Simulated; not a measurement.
PBE against PBE0 for [C2H6ClGe]+, multiplicity 1. Each level is taken at its own relaxed geometries (where no basis is named, def2-TZVP; DFT functionals carry a dispersion term only where D3 is named).

The structure compared is the lowest at PBE0 among those that both levels reach and that pass the checks made (modes over 15 cm⁻¹, clear bonding, no singlet with degenerate open orbitals and, where defined, T1 under 0.022 for singlets or 0.03 for open shells and <S²> within 0.1 of the pure value). Its geometry at PBE0:

```xyz
10

C      1.7268     0.2874     0.1193
Ge     0.0002    -0.5160    -0.0070
C     -1.7274     0.2881    -0.1125
Cl     0.0017    -2.5914    -0.0335
H      2.2349     0.1366    -0.8389
H      2.2984    -0.2250     0.8961
H      1.6360     1.3526     0.3311
H     -2.2264     0.1312     0.8496
H     -2.3062    -0.2186    -0.8875
H     -1.6379     1.3549    -0.3168
```
Charge +1, spin multiplicity 1.

```csv
quantity,PBE,PBE0,PBE − PBE0
mean Cl–Ge bond (Å),2.097,2.076,+0.021
mean C–Ge bond (Å),1.926,1.909,+0.018
mean C–H bond (Å),1.099,1.092,+0.007
highest mode (cm⁻¹),3100,3180,-80
harmonic zero-point energy (kcal/mol),45.02,46.39,-1.37
```

The ab initio and DFT runs are restricted. Only some starts were tried; other isomers or loose complexes may lie lower. Modes are matched by rank, not by symmetry. 

PBE0 is itself an approximate functional, so these are differences between two approximations. Differences are taken before rounding.
Bonds are judged by distance (1.2 times the sum of covalent radii, 1.32 for bridging hydrogen, 1.5 where pieces are held stiffly; atoms across a flat four-ring of two O, N, S or halogen bridges, and doubly bridged s-block atoms, are not joined).
